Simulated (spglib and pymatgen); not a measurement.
**Tb5(Ge5Ir2)2 structure problem**

```cif
data_Ge20Ir8Tb10
_chemical_formula_sum 'Tb10 Ge20 Ir8'
_space_group_name_H-M_alt 'P4/mbm'
_space_group_IT_number 127
_space_group_name_Hall '-P 4 2ab'
_cell_length_a 12.96874
_cell_length_b 12.96874
_cell_length_c 4.33415
_cell_angle_alpha 90.000
_cell_angle_beta 90.000
_cell_angle_gamma 90.000
loop_
_atom_site_label
_atom_site_type_symbol
_atom_site_symmetry_multiplicity
_atom_site_Wyckoff_symbol
_atom_site_fract_x
_atom_site_fract_y
_atom_site_fract_z
_atom_site_occupancy
Tb1 Tb 2 a 0.00000 0.00000 0.00000 1
Tb2 Tb 4 h 0.32603 0.17397 0.50000 1
Tb3 Tb 4 h 0.11462 0.38538 0.50000 1
Ge1 Ge 4 g 0.43251 0.06749 0.00000 1
Ge2 Ge 8 i 0.16380 0.20060 0.00000 1
Ge3 Ge 8 j 0.15692 0.00455 0.50000 1
Ir1 Ir 8 i 0.24522 0.02000 0.00000 1
```

Task: List the strongest reflections for Mo Kα radiation (λ = 0.71073 Å).

Result: Simulated powder pattern, Mo Kα, λ = 0.71073 Å (kinematic, ideal powder, no thermal factors, no anomalous dispersion; the 30 strongest lines at most, above 1 %, up to 2θ = 45°):

```tsv
2θ (°)	d (Å)	I/Imax (%)	hkl
8.89	4.585	22	(220)
9.41	4.334	12	(001)
12.59	3.242	12	(400)
12.96	3.150	18	(221)
14.75	2.768	26	(321)
15.73	2.596	100	(401)
16.05	2.546	41	(411)
16.06	2.543	26	(510)
16.36	2.498	68	(331)
16.96	2.410	16	(421)
17.83	2.293	21	(440)
18.88	2.167	59	(002)
19.19	2.132	22	(610)
19.96	2.051	26	(620)
20.20	2.027	16	(441)
20.21	2.025	19	(540)
22.11	1.854	21	(621)
23.22	1.766	10	(631)
24.29	1.689	10	(551)+(711)
24.88	1.650	16	(512)
24.91	1.648	16	(721)
26.08	1.575	15	(442)
27.04	1.520	17	(612)
27.61	1.489	21	(622)
27.79	1.480	15	(542)
29.95	1.375	26	(841)
31.24	1.320	15	(403)
31.57	1.306	10	(333)
31.64	1.304	10	(931)
33.40	1.237	11	(10 1 1)
```

Structure: Materials Project mp-1200835, relaxed with DFT. Worked out with spglib and pymatgen to 0.01 Å.
